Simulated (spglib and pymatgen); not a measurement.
Space group Immm (No. 71); a = 3.021 Å, b = 3.087 Å, c = 12.885 Å, α = β = γ = 90.00°

```json
[
 {"atom": "Mn", "site": "4i", "symmetry": "mm2", "x": "0.0000", "y": "0.0000", "z": "0.1865"},
 {"atom": "B", "site": "4i", "symmetry": "mm2", "x": "0.0000", "y": "0.0000", "z": "0.3523"},
 {"atom": "B", "site": "4j", "symmetry": "mm2", "x": "0.0000", "y": "0.5000", "z": "0.0722"},
 {"atom": "Mo", "site": "2b", "symmetry": "mmm", "x": "0.5000", "y": "0.0000", "z": "0.0000"}
]
```

Generate every atomic position in the conventional cell.

14 atoms, in fractional coordinates:

| atom | x | y | z |
|---|---|---|---|
| Mn | 0.0000 | 0.0000 | 0.1865 |
| Mn | 0.0000 | 0.0000 | 0.8135 |
| Mn | 0.5000 | 0.5000 | 0.3135 |
| Mn | 0.5000 | 0.5000 | 0.6865 |
| B | 0.0000 | 0.0000 | 0.3523 |
| B | 0.0000 | 0.0000 | 0.6477 |
| B | 0.5000 | 0.5000 | 0.1477 |
| B | 0.5000 | 0.5000 | 0.8523 |
| B | 0.0000 | 0.5000 | 0.0722 |
| B | 0.0000 | 0.5000 | 0.9278 |
| B | 0.5000 | 0.0000 | 0.4278 |
| B | 0.5000 | 0.0000 | 0.5722 |
| Mo | 0.0000 | 0.5000 | 0.5000 |
| Mo | 0.5000 | 0.0000 | 0.0000 |

Structure: Materials Project mp-1078108, relaxed with DFT. Analysis: spglib and pymatgen, 0.01 Å.
